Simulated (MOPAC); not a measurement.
Job for MOPAC: PM6 on C2H6BBr (SMILES CCBBr), a point of a torsion scan.

```
PM6 1SCF PRECISE CHARGE=0 THREADS=1
C2H6BBr

C     -0.64109952 1     0.85757001 1     0.02241313 1
C     -0.54686783 1    -0.65522319 1    -0.19105702 1
B     -0.96557533 1    -1.57380222 1     1.01622501 1
Br    -1.54985066 1    -0.86217407 1     2.63335130 1
H     -0.00224476 1     1.17111076 1     0.84608234 1
H     -1.66244863 1     1.15071042 1     0.25864422 1
H     -0.33109831 1     1.39407908 1    -0.87203049 1
H      0.47886932 1    -0.91043336 1    -0.48482151 1
H     -1.15094763 1    -0.93012522 1    -1.06464502 1
H     -0.91728218 1    -2.74235942 1     0.92167376 1
```

Program output:

```
*******************************************************************************
 **                                                                           **
 **                              MOPAC v23.2.5                                **
 **                                                                           **
 *******************************************************************************
 ** MOPAC's Digital Object Identifier: https://doi.org/10.5281/zenodo.6511958 **
 **                                                                           **
 ** Please cite the open-source release paper for use of this MOPAC version:  **
 ** J. E. Moussa and J. J. P. Stewart (2026)                                  **
 ** MOPAC: An open-source semiempirical molecular orbital program             **
 ** J. Open Source Softw., 11(119), 8025, https://doi.org/10.21105/joss.08025 **
 *******************************************************************************

                              PM6 CALCULATION RESULTS

 *******************************************************************************
 *  PM6        - The PM6 Hamiltonian to be used
 *
 *
 *
 *                 CHARGE ON SYSTEM = 0
 *
 *
 *
 *  PRECISE    - TIGHTER CRITERIA TO BE USED
 *  1SCF       - DO 1 SCF AND THEN STOP
 *  THREADS=1  - MULTI-THREADING NOT USED
 *  T=         - A TIME OF 172800.0 SECONDS REQUESTED
 *  DUMP=N     - RESTART FILE WRITTEN EVERY 7200.0 SECONDS REQUESTED
 *******************************************************************************
PM6 1SCF PRECISE CHARGE=0 THREADS=1
 C2H6BBr

   ATOM   CHEMICAL          X               Y               Z
  NUMBER   SYMBOL      (ANGSTROMS)     (ANGSTROMS)     (ANGSTROMS)

     1       C         -0.64109952  *   0.85757001  *   0.02241313  *
     2       C         -0.54686783  *  -0.65522319  *  -0.19105702  *
     3       B         -0.96557533  *  -1.57380222  *   1.01622501  *
     4      Br         -1.54985066  *  -0.86217407  *   2.63335130  *
     5       H         -0.00224476  *   1.17111076  *   0.84608234  *
     6       H         -1.66244863  *   1.15071042  *   0.25864422  *
     7       H         -0.33109831  *   1.39407908  *  -0.87203049  *
     8       H          0.47886932  *  -0.91043336  *  -0.48482151  *
     9       H         -1.15094763  *  -0.93012522  *  -1.06464502  *
    10       H         -0.91728218  *  -2.74235942  *   0.92167376  *



          CARTESIAN COORDINATES

    NO.       ATOM           X           Y           Z

     1         C         -0.6411      0.8576      0.0224
     2         C         -0.5469     -0.6552     -0.1911
     3         B         -0.9656     -1.5738      1.0162
     4        Br         -1.5499     -0.8622      2.6334
     5         H         -0.0022      1.1711      0.8461
     6         H         -1.6624      1.1507      0.2586
     7         H         -0.3311      1.3941     -0.8720
     8         H          0.4789     -0.9104     -0.4848
     9         H         -1.1509     -0.9301     -1.0646
    10         H         -0.9173     -2.7424      0.9217

 General Reference for PM6:
 "Optimization of Parameters for Semiempirical Methods V: Modification of NDDO Approximations
 and Application to 70 Elements", J. J. P. Stewart, J. Mol. Mod., 13, 1173-1213 (2007)
 URL: https://link.springer.com/article/10.1007/s00894-007-0233-4

           Empirical Formula: C2 H6 B Br  =    10 atoms



      MOLECULAR POINT GROUP   :   Cs


      RHF CALCULATION, NO. OF DOUBLY OCCUPIED LEVELS = 12


 -------------------------------------------------------------------------------
 PM6 1SCF PRECISE CHARGE=0 THREADS=1
 C2H6BBr



     1SCF WAS SPECIFIED, SO BFGS WAS NOT USED
     SCF FIELD WAS ACHIEVED


                              PM6 CALCULATION
                                                       MOPAC v23.2.5 Linux




          FINAL HEAT OF FORMATION =        -23.99431 KCAL/MOL =    -100.39217 KJ/MOL


          COSMO AREA              =        118.57 SQUARE ANGSTROMS
          COSMO VOLUME            =        107.17 CUBIC ANGSTROMS

          IONIZATION POTENTIAL    =         10.114823 EV
          HOMO LUMO ENERGIES (EV) =        -10.115 -0.380
          NO. OF FILLED LEVELS    =         12
          MOLECULAR WEIGHT        =        120.7834         POINT GROUP:  Cs

          MOLECULAR DIMENSIONS (Angstroms)

            Atom       Atom       Distance
            H    10    H     7     4.54655
           Br     4    H     8     3.42707
            H     5    H     9     2.23404


          SCF CALCULATIONS        =          1





   ATOM   CHEMICAL          X               Y               Z
  NUMBER   SYMBOL      (ANGSTROMS)     (ANGSTROMS)     (ANGSTROMS)

     1       C         -0.64109952  *   0.85757001  *   0.02241313  *
     2       C         -0.54686783  *  -0.65522319  *  -0.19105702  *
     3       B         -0.96557533  *  -1.57380222  *   1.01622501  *
     4      Br         -1.54985066  *  -0.86217407  *   2.63335130  *
     5       H         -0.00224476  *   1.17111076  *   0.84608234  *
     6       H         -1.66244863  *   1.15071042  *   0.25864422  *
     7       H         -0.33109831  *   1.39407908  *  -0.87203049  *
     8       H          0.47886932  *  -0.91043336  *  -0.48482151  *
     9       H         -1.15094763  *  -0.93012522  *  -1.06464502  *
    10       H         -0.91728218  *  -2.74235942  *   0.92167376  *

                             CARTESIAN COORDINATES

   1    C       -0.641099520     0.857570010     0.022413130
   2    C       -0.546867830    -0.655223190    -0.191057020
   3    B       -0.965575330    -1.573802220     1.016225010
   4   Br       -1.549850660    -0.862174070     2.633351300
   5    H       -0.002244760     1.171110760     0.846082340
   6    H       -1.662448630     1.150710420     0.258644220
   7    H       -0.331098310     1.394079080    -0.872030490
   8    H        0.478869320    -0.910433360    -0.484821510
   9    H       -1.150947630    -0.930125220    -1.064645020
  10    H       -0.917282180    -2.742359420     0.921673760


           Empirical Formula: C2 H6 B Br  =    10 atoms



      MOLECULAR POINT GROUP   :   Cs


                  EIGENVALUES
 -27.47903 -27.05339 -21.98034 -17.26762 -15.34078 -14.95882 -13.37709 -12.23846
 -12.04272 -11.43159 -11.15331 -10.11482  -0.37973  -0.08654   3.15863   4.17292
   5.17391   5.41650   5.91301   6.06152   6.39390   6.89172 113.95980 113.99809
 114.10994 114.16574 114.21458


              NET ATOMIC CHARGES AND DIPOLE CONTRIBUTIONS

  ATOM NO.   TYPE          CHARGE      No. of ELECS.   s-Pop       p-Pop       d-Pop
    1          C          -0.434132        4.4341     1.07708     3.35705
    2          C          -0.370821        4.3708     1.09270     3.27812
    3          B           0.162864        2.8371     1.09789     1.73924
    4         Br          -0.181990        7.1820     1.97251     5.20455     0.00492
    5          H           0.151499        0.8485     0.84850
    6          H           0.151551        0.8484     0.84845
    7          H           0.140824        0.8592     0.85918
    8          H           0.156619        0.8434     0.84338
    9          H           0.156616        0.8434     0.84338
   10          H           0.066970        0.9330     0.93303
 DIPOLE           X         Y         Z       TOTAL
 POINT-CHG.     0.674    -0.733    -1.868     2.117
 HYBRID        -0.118     0.580     0.312     0.669
 SUM            0.556    -0.152    -1.557     1.660


          ATOMIC ORBITAL ELECTRON POPULATIONS

     Atom    s        px        py        pz      x^2-y^2     xz        z^2       yz        xy
    1  C   1.07708   1.17548   1.01909   1.16248
    2  C   1.09270   1.14153   1.02151   1.11508
    3  B   1.09789   0.24983   0.86907   0.62033
    4 Br   1.97251   1.81527   1.90916   1.48012   0.00033   0.00092   0.00157   0.00180   0.00031
    5  H   0.84850
    6  H   0.84845
    7  H   0.85918
    8  H   0.84338
    9  H   0.84338
   10  H   0.93303

 **********************
 *                    *
 * JOB ENDED NORMALLY *
 *                    *
 **********************




 == MOPAC DONE ==
```

The run finished.

Cost: about 0.020 core-seconds (a rough figure).
